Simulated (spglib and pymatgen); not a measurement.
Ba$_{2}$In structure problem

Ba2In: orthorhombic, a = 8.1585 Å, b = 5.9577 Å, c = 11.0658 Å, α = 90.00°, β = 90.00°, γ = 90.00°.

Problem. Compute d for (231) and (1 -2 2) and their interplanar angle.

Solution. d(231) = 1.763 Å, d(1 -2 2) = 2.497 Å, angle between normals 122.7°; both lie in the zone [8 -3 -7].

Problem. Give the spacings of the planes (1 -1 0) and (2 3 -2) and the angle between them.

Solution. d(1 -1 0) = 4.811 Å, d(2 3 -2) = 1.699 Å, angle between normals 116.4°; both lie in the zone [225].

Problem. Give the spacings of the planes (0 -1 1) and (-1 3 -1) and the angle between them.

Solution. d(0 -1 1) = 5.246 Å, d(-1 3 -1) = 1.901 Å, angle between normals 157.6°; both lie in the zone [-2 -1 -1].

Structure: Materials Project mp-1102396, relaxed with DFT. By spglib and pymatgen, symprec 0.01 Å.
